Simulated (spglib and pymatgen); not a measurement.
```cif
data_Cr2Li4O8V2
_chemical_formula_sum 'Li4 V2 Cr2 O8'
_space_group_name_H-M_alt 'C2/m'
_space_group_IT_number 12
_space_group_name_Hall '-C 2y'
_cell_length_a 9.91882
_cell_length_b 2.96774
_cell_length_c 5.14394
_cell_angle_alpha 90.000
_cell_angle_beta 99.334
_cell_angle_gamma 90.000
loop_
_atom_site_label
_atom_site_type_symbol
_atom_site_symmetry_multiplicity
_atom_site_Wyckoff_symbol
_atom_site_fract_x
_atom_site_fract_y
_atom_site_fract_z
_atom_site_occupancy
Li1 Li 4 i 0.25106 0.00000 0.25741 1
V1 V 2 b 0.00000 0.50000 0.00000 1
Cr1 Cr 2 c 0.50000 0.50000 0.50000 1
O1 O 4 i 0.11366 0.00000 0.86894 1
O2 O 4 i 0.61443 0.00000 0.37606 1
```

Task: Do the factor-group analysis of the Γ-point phonons.

Result: Point group 2/m, 8 atoms in the primitive cell, 24 modes. Γ = 6Ag + 3Bg + 5Au + 10Bu. Acoustic: Au + 2Bu. IR active: 4Au + 8Bu. Raman active: 6Ag + 3Bg. Silent: none. (Labels as in phonopy's character tables, standard setting.)

The structure is the DFT-relaxed one (GGA, GGA+U or r2SCAN) of Materials Project entry mp-755540. Analysis: spglib and pymatgen, 0.01 Å.
